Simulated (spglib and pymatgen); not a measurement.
```cif
data_Cu4Dy8O20Sr4
_chemical_formula_sum 'Sr4 Dy8 Cu4 O20'
_space_group_name_H-M_alt 'Pnma'
_space_group_IT_number 62
_space_group_name_Hall '-P 2ac 2n'
_cell_length_a 12.08896
_cell_length_b 5.64297
_cell_length_c 7.18130
_cell_angle_alpha 90.000
_cell_angle_beta 90.000
_cell_angle_gamma 90.000
loop_
_atom_site_label
_atom_site_type_symbol
_atom_site_symmetry_multiplicity
_atom_site_Wyckoff_symbol
_atom_site_fract_x
_atom_site_fract_y
_atom_site_fract_z
_atom_site_occupancy
Sr1 Sr 4 c 0.08657 0.75000 0.08208 1
Dy1 Dy 4 c 0.07323 0.25000 0.39442 1
Dy2 Dy 4 c 0.28640 0.25000 0.11301 1
Cu1 Cu 4 c 0.16326 0.25000 0.77887 1
O1 O 4 c 0.09419 0.25000 0.07446 1
O2 O 8 d 0.22356 0.50613 0.34850 1
O3 O 8 d 0.06703 0.00767 0.66408 1
```

Problem. Which lines does a powder of this crystal give with Mo Kα radiation (λ = 0.71073 Å)?

Solution. Simulated powder pattern, Mo Kα, λ = 0.71073 Å (kinematic, ideal powder, no thermal factors, no anomalous dispersion; the 30 strongest lines at most, above 1 %, up to 2θ = 45°):

| 2θ (°) | d (Å) | I/Imax (%) | hkl |
|---|---|---|---|
| 6.60 | 6.174 | 19 | (101) |
| 9.19 | 4.437 | 15 | (011) |
| 11.85 | 3.442 | 7.4 | (102) |
| 13.68 | 2.983 | 100 | (311) |
| 13.89 | 2.939 | 71 | (112) |
| 14.47 | 2.821 | 51 | (020) |
| 14.66 | 2.786 | 28 | (401) |
| 15.24 | 2.681 | 8.6 | (302) |
| 15.33 | 2.664 | 13 | (410) |
| 16.36 | 2.498 | 7.3 | (411) |
| 16.88 | 2.421 | 7.1 | (312) |
| 18.38 | 2.226 | 12 | (203) |
| 18.56 | 2.204 | 21 | (013) |
| 18.75 | 2.182 | 9.4 | (122) |
| 20.32 | 2.015 | 7.5 | (600) |
| 20.65 | 1.982 | 43 | (421) |
| 21.07 | 1.943 | 24 | (322) |
| 21.83 | 1.876 | 15 | (403) |
| 22.83 | 1.795 | 9.0 | (004) |
| 23.47 | 1.747 | 12 | (223) |
| 24.75 | 1.658 | 20 | (331) |
| 24.87 | 1.651 | 16 | (132) |
| 26.29 | 1.562 | 19 | (423) |
| 27.40 | 1.500 | 24 | (712) |
| 27.62 | 1.489 | 14 | (414) |
| 27.81 | 1.479 | 7.1 | (033)+(801) |
| 29.18 | 1.411 | 11 | (040) |
| 31.34 | 1.316 | 15 | (315) |
| 34.48 | 1.199 | 12 | (732) |
| 37.76 | 1.098 | 8.2 | (335) |

The structure is the DFT-relaxed one (GGA, GGA+U or r2SCAN) of Materials Project entry mp-17687. By spglib and pymatgen, symprec 0.01 Å.
